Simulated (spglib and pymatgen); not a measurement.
Simulated powder pattern, Fe Kα, λ = 1.93735 Å (kinematic, ideal powder, no thermal factors, no anomalous dispersion; the 14 strongest lines at most, above 1 %, up to 2θ = 90°):

| 2θ (°) | I/Imax (%) |
|---|---|
| 16.54 | 7.6 |
| 33.44 | 4.9 |
| 37.78 | 100 |
| 39.91 | 60 |
| 51.14 | 13 |
| 51.33 | 9.3 |
| 53.02 | 13 |
| 57.71 | 28 |
| 66.76 | 16 |
| 71.06 | 34 |
| 80.70 | 14 |
| 80.85 | 5.1 |
| 83.99 | 5.5 |
| 86.08 | 9.4 |

Pick the candidate that matches the pattern.
A) BaSrO2, R-3m, hexagonal axes (No. 166), a = b = 3.8212 Å, c = 18.7710 Å, α = β = 90.00°, γ = 120.00°
B) BaScO3, Pm-3m (No. 221), a = b = c = 4.2197 Å, α = β = γ = 90.00°
C) Ba2RuO4, I4/mmm (No. 139), a = b = 4.0143 Å, c = 13.4663 Å, α = β = γ = 90.00°
D) Ba5(RuO5)2, P6₃/mmc (No. 194), a = b = 5.9965 Å, c = 18.0040 Å, α = β = 90.00°, γ = 120.00°

C, Ba2RuO4, I4/mmm (No. 139), a = b = 4.0143 Å, c = 13.4663 Å, α = β = γ = 90.00°

Other candidates: BaScO3, DFT-relaxed, Materials Project mp-1183289; BaSrO2, DFT-relaxed, Materials Project mp-1227311; Ba5(RuO5)2, DFT-relaxed, Materials Project mp-28908.

Coordinates from mp-1025237 of the Materials Project (computed, not measured). By spglib and pymatgen, symprec 0.01 Å.
